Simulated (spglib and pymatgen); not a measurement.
Ge₃Os₂: orthorhombic, a = 11.5450 Å, b = 9.2611 Å, c = 5.7765 Å, α = 90.00°, β = 90.00°, γ = 90.00°.

Q: Give the spacings of the planes (010) and (103) and the angle between them.

A: d(010) = 9.261 Å, d(103) = 1.899 Å, angle between normals 90.0°; both lie in the zone [3 0 -1].

Q: Compute d for (2 -1 0) and (132) and their interplanar angle.

A: d(2 -1 0) = 4.899 Å, d(132) = 2.075 Å, angle between normals 101.7°; both lie in the zone [-2 -4 7].

Q: Compute d for (2 3 -1) and (323) and their interplanar angle.

A: d(2 3 -1) = 2.462 Å, d(323) = 1.614 Å, angle between normals 84.3°; both lie in the zone [11 -9 -5].

Structure: Materials Project mp-16610, relaxed with DFT. Worked out with spglib and pymatgen to 0.01 Å.
